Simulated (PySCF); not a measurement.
disilene (H4Si2), SMILES [SiH2]=[SiH2].

Coordinates come from a B3LYP-D3(BJ)/def2-TZVP optimisation.

Two levels are set side by side: PBE/def2-TZVPD (PySCF) and ωB97X/def2-TZVPD (PySCF). Same geometry, gas phase. Differences are taken from unrounded values.

| quantity | ωB97X |
|---|---|
| orbital gap (eV) | 7.79 |
| highest occupied level (eV) | -8.09 |
| lowest empty level (eV) | -0.31 |
| mean polarisability (bohr³) | 76.1 |

What does PBE give, and how far is it from ωB97X? (The exact figures need the calculation; the answer reports its results.)


| quantity | PBE | PBE minus ωB97X |
|---|---|---|
| orbital gap (eV) | 2.46 | -5.32 |
| highest occupied level (eV) | -5.36 | 2.73 |
| lowest empty level (eV) | -2.90 | -2.59 |
| mean polarisability (bohr³) | 75.4 | -0.7 |

PBE's occupied levels lie high since its potential decays too fast outside the molecule; exact exchange lowers them and widens the gap. Differences between two approximate levels are no errors against the true value.

Rough cost on one machine, each run with all the roots and properties that it gave: ωB97X against PBE within a factor of 2.
